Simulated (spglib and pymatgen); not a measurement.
Input:

```
DyP2H5O10
1.0
    6.45268     0.00000     0.00000
    0.14523     6.95019     0.00000
    1.50587     1.44675     9.78161
Dy H P O
2 10 4 20
Direct
  0.63120   0.73920   0.54120
  0.36970   0.26030   0.45920
  0.27980   0.51470   0.73590
  0.72450   0.48480   0.26550
  0.23260   0.73380   0.76370
  0.76790   0.26610   0.23610
  0.02360   0.82420   0.98810
  0.97810   0.17600   0.01210
  0.84910   0.79590   0.78830
  0.15130   0.20640   0.21320
  0.61690   0.71600   0.84340
  0.37500   0.30590   0.15700
  0.19530   0.76680   0.43480
  0.80540   0.23220   0.56530
  0.94290   0.86100   0.20980
  0.05850   0.13940   0.79010
  0.15650   0.81960   0.27700
  0.84500   0.17870   0.72280
  0.97990   0.74870   0.08360
  0.01940   0.25160   0.91630
  0.33980   0.58800   0.44100
  0.66170   0.41140   0.55960
  0.34350   0.64270   0.73250
  0.65860   0.35800   0.26840
  0.33390   0.93000   0.46360
  0.66590   0.06930   0.53700
  0.75780   0.76960   0.30860
  0.24310   0.23240   0.69160
  0.98660   0.74190   0.52620
  0.01410   0.25600   0.47410
  0.93510   0.08140   0.16550
  0.06840   0.91930   0.83430
  0.72750   0.73020   0.76510
  0.27100   0.27330   0.23790
  0.49720   0.01280   0.97480
  0.50470   0.19060   0.97030
```

Reduce this cell to its standard setting and name the space group.

Triclinic, point group 1, Pearson symbol aP36; the primitive cell holds 36 atoms. Sites, in one of the equivalent choices of origin:

Space group P1 (No. 1); a = 6.4527 Å, b = 6.9517 Å, c = 10.0020 Å, α = 81.50°, β = 81.34°, γ = 88.80°

| atom | site | symmetry | x | y | z |
|---|---|---|---|---|---|
| Dy | 1a | 1 | 0.6312 | 0.7392 | 0.5412 |
| Dy | 1a | 1 | 0.3697 | 0.2603 | 0.4592 |
| H | 1a | 1 | 0.2798 | 0.5147 | 0.7359 |
| H | 1a | 1 | 0.7245 | 0.4848 | 0.2655 |
| H | 1a | 1 | 0.2326 | 0.7338 | 0.7637 |
| H | 1a | 1 | 0.7679 | 0.2661 | 0.2361 |
| H | 1a | 1 | 0.0236 | 0.8242 | 0.9881 |
| H | 1a | 1 | 0.9781 | 0.1760 | 0.0121 |
| H | 1a | 1 | 0.8491 | 0.7959 | 0.7883 |
| H | 1a | 1 | 0.1513 | 0.2064 | 0.2132 |
| H | 1a | 1 | 0.6169 | 0.7160 | 0.8434 |
| H | 1a | 1 | 0.3750 | 0.3059 | 0.1570 |
| P | 1a | 1 | 0.1953 | 0.7668 | 0.4348 |
| P | 1a | 1 | 0.8054 | 0.2322 | 0.5653 |
| P | 1a | 1 | 0.9429 | 0.8610 | 0.2098 |
| P | 1a | 1 | 0.0585 | 0.1394 | 0.7901 |
| O | 1a | 1 | 0.1565 | 0.8196 | 0.2770 |
| O | 1a | 1 | 0.8450 | 0.1787 | 0.7228 |
| O | 1a | 1 | 0.9799 | 0.7487 | 0.0836 |
| O | 1a | 1 | 0.0194 | 0.2516 | 0.9163 |
| O | 1a | 1 | 0.3398 | 0.5880 | 0.4410 |
| O | 1a | 1 | 0.6617 | 0.4114 | 0.5596 |
| O | 1a | 1 | 0.3435 | 0.6427 | 0.7325 |
| O | 1a | 1 | 0.6586 | 0.3580 | 0.2684 |
| O | 1a | 1 | 0.3339 | 0.9300 | 0.4636 |
| O | 1a | 1 | 0.6659 | 0.0693 | 0.5370 |
| O | 1a | 1 | 0.7578 | 0.7696 | 0.3086 |
| O | 1a | 1 | 0.2431 | 0.2324 | 0.6916 |
| O | 1a | 1 | 0.9866 | 0.7419 | 0.5262 |
| O | 1a | 1 | 0.0141 | 0.2560 | 0.4741 |
| O | 1a | 1 | 0.9351 | 0.0814 | 0.1655 |
| O | 1a | 1 | 0.0684 | 0.9193 | 0.8343 |
| O | 1a | 1 | 0.7275 | 0.7302 | 0.7651 |
| O | 1a | 1 | 0.2710 | 0.2733 | 0.2379 |
| O | 1a | 1 | 0.4972 | 0.0128 | 0.9748 |
| O | 1a | 1 | 0.5047 | 0.1906 | 0.9703 |

Structure: Materials Project mp-1226255, relaxed with DFT. By spglib and pymatgen, symprec 0.01 Å.
